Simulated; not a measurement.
How a calculation on SiRu (I4_1md, 4 atoms in the cell) responds to its settings

```xyz
4
Lattice="-1.6156 1.6156 5.4697 1.6156 -1.6156 5.4697 1.6156 1.6156 -5.4697" Properties=species:S:1:pos:R:3 pbc="T T T"
Ru     0.0000     0.0000     8.2045
Ru     0.0000     1.6156     0.0000
Si     0.0000     0.0000     1.8159
Si     0.0000     1.6156     4.5508
```

Base run A: PBE, self-consistent single point.

Its settings: kpoints.mp_grid.grid = 14 14 14; hamiltonian.xc = pbe; hamiltonian.pseudopotentials = {kind: paw} (the program's default PAW files); scf.occupations.method = fermi_dirac; scf.occupations.width = 0.1 eV.

The starting cell was generated: these elements placed on a structure prototype, without a prior relaxation; it need not be a known phase or ordering of this composition. Spin polarisation is off. In the base run, with a pressure of about -4 GPa the cell is away from its equilibrium volume at this level. The program's pressure includes its estimate of the finite-basis (Pulay) stress.

ΔF is the free energy per atom less that of run A. 

Run A gave: pressure (GPa) -4.07; largest force (eV/Å) 0.095; iterations 6.

Runs:
- B: scf.mixing.algorithm, scf.mixing.beta = anderson, 0.02
- C: scf.mixing.algorithm, scf.mixing.beta = anderson, 0.05
- D: scf.mixing.algorithm, scf.mixing.beta = anderson, 0.1
- E: scf.mixing.algorithm, scf.mixing.beta = anderson, 0.2
- F: scf.mixing.algorithm, scf.mixing.beta = anderson, 0.3
- G: scf.mixing.algorithm, scf.mixing.beta = anderson, 0.5
- H: scf.mixing.algorithm, scf.mixing.beta = anderson, 0.7
- I: scf.mixing.algorithm, scf.mixing.beta = anderson, 0.9
- J: scf.mixing.algorithm, scf.mixing.beta = anderson, 1

Task: Which runs reach the base run's state, and which is quickest in iterations?

Result: Runs B, C, D, E, F, G, H, I, J reached the same state as A (within 1 meV/atom). The fewest iterations to that state were 6 (A, I, J); the most were 13.

```
run  ΔF (meV/atom)  pressure (GPa)  largest force (eV/Å)  iterations
---  -------------  --------------  --------------------  ----------
A             0.00           -4.07                 0.095           6
B             0.00           -4.07                 0.095          13
C             0.00           -4.07                 0.095          11
D             0.00           -4.07                 0.095          10
E             0.00           -4.07                 0.095           9
F             0.00           -4.07                 0.095           9
G             0.00           -4.07                 0.095           7
H             0.00           -4.07                 0.095           7
I             0.00           -4.07                 0.095           6
J             0.00           -4.07                 0.095           6
```

Keys are those of the program.
